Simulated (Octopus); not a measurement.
Octopus 16.4 input:

```
CalculationMode = gs
UnitsOutput = eV_Angstrom
PseudopotentialSet = pseudodojo_lda
XCFunctional = lda_x + lda_c_pw
Radius = 4.5*angstrom
Spacing = 0.22*angstrom
ExtraStates = 3
Eigensolver = rmmdiis
MaximumIter = 120
%Coordinates
 "Br" | 0.0000*angstrom | 0.0000*angstrom | 1.1412*angstrom
 "Br" | 0.0000*angstrom | 0.0000*angstrom | -1.1412*angstrom
%
```

Task: How many valence electrons does the run hold, and roughly how many grid points?

Result: 14 electrons, about 49000 points.

Task: What occupied eigenvalues does it converge to?

Result: -22.30, -19.35, -11.09, -9.03 (×2), -6.93 (×2) eV.
